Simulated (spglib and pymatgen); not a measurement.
Film: YCoGe2, Cmcm (No. 63), a = 4.1346 Å, b = 16.4474 Å, c = 4.1171 Å, α = β = γ = 90.00°.

Substrate: GaAs, F-43m (No. 216), a = b = c = 5.7502 Å, α = β = γ = 90.00°; face (110).

Task: How well do low-index faces of YCoGe2 match GaAs (110)? Give a small common cell within about 3 % in length and 1 % in angle.

Result: Several could match; the one computed here: lattice matching after Zur and McGill, cells up to 250 Å², about 3 % in length and 1 % in angle, strain as put on the film; geometry alone, chemistry at the interface ignored.

```
film face  film meshes  substrate meshes  area (Å²)  side 1 (Å)  side 2 (Å)  angle (°)  strain 1 (%)  strain 2 (%)
---------  -----------  ----------------  ---------  ----------  ----------  ---------  ------------  ------------
(100)             none                 –          –           –           –          –             –             –
(010)                7                 5      116.9        4.07       28.75       90.0          -1.2          -0.7
(001)                6                 9      210.4       13.49       16.76       68.6          +2.1          +0.7
(110)                2                 3       70.1        4.07       17.25       90.0          -1.2          +1.7
```

GaAs: Coordinates from mp-2534 of the Materials Project (computed, not measured).

Coordinates from mp-1078645 of the Materials Project (computed, not measured). (spglib and pymatgen; tolerance 0.01 Å.)
